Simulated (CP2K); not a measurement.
## CP2K run on RbBe₂BO₃F₂ (R32, 9 atoms in the cell): self-consistent single point

Computed with LDA (Pade form), GPW, DZVP-MOLOPT-SR-GTH basis, GTH-PADE potentials (GTH_POTENTIALS) in CP2K.

Input as run:

```
&GLOBAL
  PROJECT bulk
  RUN_TYPE ENERGY_FORCE
  PRINT_LEVEL MEDIUM
&END GLOBAL
&FORCE_EVAL
  METHOD Quickstep
  STRESS_TENSOR ANALYTICAL
  &DFT
    BASIS_SET_FILE_NAME BASIS_MOLOPT
    POTENTIAL_FILE_NAME GTH_POTENTIALS
    &QS
      METHOD GPW
      EPS_DEFAULT 1E-10
    &END QS
    &MGRID
      CUTOFF 600
      REL_CUTOFF 50
      NGRIDS 5
    &END MGRID
    &SCF
      SCF_GUESS ATOMIC
      EPS_SCF 1E-7
      MAX_SCF 100
      ADDED_MOS 9
      &DIAGONALIZATION
        ALGORITHM STANDARD
      &END DIAGONALIZATION
      &MIXING
        METHOD BROYDEN_MIXING
        ALPHA 0.4
        NBUFFER 8
        BETA 1.5
      &END MIXING
    &END SCF
    &KPOINTS
      SCHEME MONKHORST-PACK 6 6 6
      GAMMA_CENTERED T
    &END KPOINTS
    &XC
      &XC_FUNCTIONAL PADE
      &END XC_FUNCTIONAL
    &END XC
    &PRINT
      &MO
        EIGENVALUES T
        OCCUPATION_NUMBERS T
        NDIGITS 8
        FILENAME mo
        &EACH
          QS_SCF 0
        &END EACH
        ADD_LAST NUMERIC
      &END MO
      &MULLIKEN ON
      &END MULLIKEN
    &END PRINT
  &END DFT
  &SUBSYS
    &CELL
      A 7.24564900 0.00000000 0.00000000
      B 5.88353200 4.22888700 0.00000000
      C 5.88353200 1.89507600 3.78049900
      PERIODIC XYZ
    &END CELL
    &COORD
      SCALED
      Rb       0.00000000     0.00000000     0.00000000
      Be       0.19444000     0.19444000     0.19444000
      Be       0.80556000     0.80556000     0.80556000
      B        0.50000000     0.50000000     0.50000000
      O        0.50000000     0.19125500     0.80874500
      O        0.80874500     0.50000000     0.19125500
      O        0.19125500     0.80874500     0.50000000
      F        0.27006000     0.27006000     0.27006000
      F        0.72994000     0.72994000     0.72994000
    &END COORD
    &KIND Rb
      BASIS_SET DZVP-MOLOPT-SR-GTH-q9
      POTENTIAL GTH-PADE-q9
    &END KIND
    &KIND Be
      BASIS_SET DZVP-MOLOPT-SR-GTH-q4
      POTENTIAL GTH-PADE-q4
    &END KIND
    &KIND B
      BASIS_SET DZVP-MOLOPT-SR-GTH-q3
      POTENTIAL GTH-PADE-q3
    &END KIND
    &KIND O
      BASIS_SET DZVP-MOLOPT-SR-GTH-q6
      POTENTIAL GTH-PADE-q6
    &END KIND
    &KIND F
      BASIS_SET DZVP-MOLOPT-SR-GTH-q7
      POTENTIAL GTH-PADE-q7
    &END KIND
  &END SUBSYS
  &PRINT
    &FORCES ON
    &END FORCES
    &STRESS_TENSOR ON
    &END STRESS_TENSOR
  &END PRINT
&END FORCE_EVAL
```

Log, with long lists cut:

```
 GLOBAL| Method name                                                        CP2K
 GLOBAL| Project name                                                       bulk
 GLOBAL| Run type                                                   ENERGY_FORCE

 CELL| Volume [angstrom^3]:                                           115.838387
 CELL| Vector a [angstrom]:       7.246     0.000     0.000   |a| =     7.245649
 CELL| Vector b [angstrom]:       5.884     4.229     0.000   |b| =     7.245649
 CELL| Vector c [angstrom]:       5.884     1.895     3.780   |c| =     7.245649
 CELL| Angle (b,c), alpha [degree]:                                    35.707321
 CELL| Angle (a,c), beta  [degree]:                                    35.707323
 CELL| Angle (a,b), gamma [degree]:                                    35.707323
 CELL| Numerically orthorhombic:                                              NO
 CELL| Periodicity                                                           XYZ

 DFT| Spin restricted Kohn-Sham (RKS) calculation                            RKS
 DFT| Multiplicity                                                             1
 DFT| Number of spin states                                                    1
 DFT| Charge                                                                   0
 DFT| XC density smoothing                                                  NONE
 DFT| XC derivatives                                                          PW

 QS| Method:                                                                 GPW
 QS| Density plane wave grid type                        NON-SPHERICAL FULLSPACE
 QS| Number of grid levels:                                                    5
 QS| Density cutoff [a.u.]:                                                300.0
 QS| Multi grid cutoff [a.u.]: 1) grid level                               300.0
   [... lines left out ...]
 BRILLOUIN| Wavefunction type                                            COMPLEX
 BRILLOUIN| List of Kpoints [2 Pi/Bohr]                                      112
 BRILLOUIN| Number           Weight            X              Y              Z
 BRILLOUIN|     1           0.00926       -0.33333       -0.33333       -0.33333
 BRILLOUIN|     2           0.00926       -0.33333       -0.33333       -0.16667
 BRILLOUIN|     3           0.00926       -0.33333       -0.33333        0.00000
   [... 109 lines left out ...]
 *******************************************************************************

 Extrapolation method: initial_guess

 Re-scaling the density matrix to get the right number of electrons
                  # Electrons              Trace(P)               Scaling factor
                           52                52.000                        1.000

 Number of electrons:                                                         52
 Number of occupied orbitals:                                                 26
 Number of molecular orbitals:                                                35

 Number of orbital functions:                                                104
 Number of independent orbital functions:                                    104
 SCF WAVEFUNCTION OPTIMIZATION

  Step     Update method      Time    Convergence         Total energy    Change
     1 NoMix/Diag. 0.40E+00      -     1.70689997      -153.3605680817 -1.53E+02
     2 Broy./Diag. 0.40E+00      -     0.13604678      -146.7650210063  6.60E+00
     3 Broy./Diag. 0.40E+00      -     0.09125612      -151.0763578092 -4.31E+00
     4 Broy./Diag. 0.40E+00      -     0.02207119      -152.6646955868 -1.59E+00
     5 Broy./Diag. 0.40E+00      -     0.00840941      -152.7433043561 -7.86E-02
     6 Broy./Diag. 0.40E+00      -     0.00921153      -152.9714296396 -2.28E-01
     7 Broy./Diag. 0.40E+00      -     0.00383135      -153.0323414466 -6.09E-02
   [... 16 lines left out ...]
    24 Broy./Diag. 0.40E+00      -     0.00000023      -153.0377000665 -5.37E-08
    25 Broy./Diag. 0.40E+00      -     0.00000020      -153.0376980129  2.05E-06
    26 Broy./Diag. 0.40E+00      -     0.00000011      -153.0376973040  7.09E-07
    27 Broy./Diag. 0.40E+00      -     0.00000011      -153.0376979614 -6.57E-07
    28 Broy./Diag. 0.40E+00      -     0.00000002      -153.0376979921 -3.07E-08
  *** SCF run converged in    28 steps ***

  Electronic density on regular grids:        -51.9999999924        0.0000000076
  Core density on regular grids:               51.9999999971       -0.0000000029
  Total charge density on r-space grids:        0.0000000047
  Total charge density g-space grids:           0.0000000047

  Overlap energy of the core charge distribution:               0.00000442026111
  Self energy of the core charge distribution:               -329.80294533508504
  Core Hamiltonian energy:                                     84.97243310507523
  Hartree energy:                                             121.70569130932870
  Exchange-correlation energy:                                -29.91288149171491

  Total energy:                                              -153.03769799213489

                     Mulliken Population Analysis

 #  Atom  Element  Kind  Atomic population                           Net charge
       1     Rb       1          8.273864                              0.726136
       2     Be       2          3.297299                              0.702701
       3     Be       2          3.297297                              0.702703
       4     B        3          2.686457                              0.313543
       5     O        4          6.464279                             -0.464279
       6     O        4          6.464279                             -0.464279
       7     O        4          6.464279                             -0.464279
       8     F        5          7.526124                             -0.526124
       9     F        5          7.526124                             -0.526124
 # Total charge                             52.000000                  0.000000

 ENERGY| Total FORCE_EVAL ( QS ) energy [hartree]           -153.037697977908834

 FORCES| Atomic forces [hartree/bohr]
 FORCES|   Atom     x               y               z               |f|
 FORCES|      1 -1.88235116E-08 -8.69466489E-09 -4.17176120E-08   4.65862742E-08
 FORCES|      2  5.91300107E-04  1.90436042E-04  1.17576947E-04   6.32238912E-04
 FORCES|      3 -5.91288392E-04 -1.90467901E-04 -1.17551428E-04   6.32232807E-04
 FORCES|      4  1.84284206E-08  1.45980639E-08 -3.62163995E-08   4.31779777E-08
 FORCES|      5  1.75916229E-08 -1.58261381E-03  2.56373568E-03   3.01287357E-03
 FORCES|      6  9.23586744E-04 -1.28514815E-03 -2.56358745E-03   3.01273943E-03
 FORCES|      7 -9.23679194E-04  2.86768758E-03 -1.55952257E-08   3.01277535E-03
 FORCES|      8 -8.79305304E-04 -2.83213301E-04 -1.74850097E-04   9.40191549E-04
 FORCES|      9  8.79369117E-04  2.83313672E-04  1.74769940E-04   9.40266564E-04
 FORCES| Sum     2.74791707E-10  3.37902783E-11  6.05094898E-11
 FORCES| Total atomic force                                       2.83396654E-10

 STRESS| Analytical stress tensor [bar]
 STRESS|                        x                   y                   z
 STRESS|      x       -2.83058556656E+04  -3.01924502054E+02  -1.86261301840E+02
 STRESS|      y       -3.01924502054E+02  -2.74661065348E+04  -5.99227613746E+01
 STRESS|      z       -1.86261301840E+02  -5.99227613746E+01  -2.74058553296E+04
 STRESS| 1/3 Trace                                            -2.77259391767E+04
```

The run converged in 28 iterations.

The starting cell comes from a database of computed structures (which also holds hypothetical and non-ambient phases and stackings), without a prior relaxation at this level. Its lattice was rescaled by a random factor within 2.5 % of one. Values carry the incompleteness of an atom-centred basis.

Cost on one core of a shared machine: roughly 4 min.
